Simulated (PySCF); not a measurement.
Gas-phase reaction: 2 SiH₃Cl + SiH₂ + SiCl₂ ⇌ 4 SiH₂Cl

Energies from PySCF, thermal terms from the rigid-rotor harmonic-oscillator model, ideal gas at 1 bar. † marks an energy on the PBE0/def2-TZVP geometry and frequencies; other levels use their own. MP2 and CCSD(T) freeze the core. 6-31G* has spherical d functions here. Open shells (unrestricted): SiH₂Cl (multiplicity 2); the rest are closed-shell singlets. B3LYP is the form with VWN-RPA correlation. SiH₂Cl: computed as isolated molecules; such fragments, hydroxides, amides, oligomers or adducts are transient or little studied in the gas. MP2 isn't extrapolated to the basis-set limit; its ΔH°(298 K) is 249.5 kJ in def2-SVP and 262.0 kJ in def2-TZVPP. CCSD(T) isn't extrapolated to the basis-set limit; its ΔH°(298 K) is 277.1 kJ in def2-SVP and 282.5 kJ in def2-TZVPP. The harmonic model lacks anharmonicity and excited electronic states, which grow with temperature; levels with a mode under 35 cm⁻¹ are left out.

```
level                ΔE electronic, kJ  ΔH°(298 K), kJ  ΔS°(298 K), J/K  ΔG°(1400 K), kJ
-------------------  -----------------  --------------  ---------------  ---------------
B3LYP/6-31G*                       265             262               58              179
B3LYP/def2-TZVP†                   264             262               58              179
BLYP/def2-TZVP†                    268             266               58              183
CCSD(T)/def2-TZVPP†                285             283               58              200
HF/def2-TZVP†                      141             138               58               55
MP2/def2-SVP†                      252             250               58              167
MP2/def2-TZVPP†                    264             262               58              179
r2SCAN/def2-TZVP†                  198             195               58              112
ωB97X-V/def2-TZVP†                 275             273               58              190
```
ΔH° is lowest at HF/def2-TZVP† and highest at CCSD(T)/def2-TZVPP†. No reference value is set beside these.
